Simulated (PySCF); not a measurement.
**Computed properties of Cl₂F₂HMoN, SMILES [NH]=[Mo]([F])([F])([Cl])[Cl], multiplicity 1**

Cl2F2HMoN, SMILES [NH]=[Mo]([F])([F])([Cl])[Cl], multiplicity 1. Coordinates come from a B3LYP-D3(BJ)/def2-SVP optimisation. The multiplicity is an assumed one; other spin states were not compared. The def2 effective core potentials stand for the cores of Mo; spin–orbit coupling is left out. One conformer was computed; it need not be the lowest. All values are computed for the isolated molecule unless a solvent is named; none is compared with measurement here.

**Structure.** The optimised structure has C2v symmetry. All 15 harmonic modes at B3LYP-D3(BJ)/def2-SVP (PySCF) are real, so it is a minimum. With heavy atoms numbered as in [Mo:1](=[NH:2])([F:4])([F:5])([Cl:6])[Cl:7], the shortest bond between them is Mo1–N2 at 1.683 Å and the longest Mo1–Cl7 at 2.314 Å.

**Vibrations.** The strongest infrared lines (harmonic, unscaled, degenerate partners summed) lie at 3603 cm⁻¹ (393 km/mol, H 92 %), 706 cm⁻¹ (228 km/mol, F 72 %, Mo 28 %), 561 cm⁻¹ (171 km/mol, H 73 %, N 25 %). The softest mode is at 77 cm⁻¹ and the zero-point energy is 13.3 kcal/mol.

**Electronic structure.** r2SCAN/def2-TZVP (PySCF) places the frontier levels at -8.26 and -5.47 eV, a gap of 2.79 eV, and gives a dipole moment of 3.03 D and a mean polarisability of 78.8 bohr³. PBE/def2-TZVP (PySCF) at the same geometry gives -7.89 and -5.37 eV, so its gap is 0.27 eV narrower. An orbital gap is neither the optical nor the fundamental gap.

**Excitations.** TDA-CAM-B3LYP/def2-SVPD (PySCF) has S1 at 3.03 eV (409 nm, f = 0.000, dark); the most intense of the 10 singlets computed lies at 3.65 eV (f = 0.04). T1 (TDA) is at 2.91 eV, 0.12 eV under S1. TDA-PBE/def2-SVPD (PySCF) puts S1 at 2.53 eV.
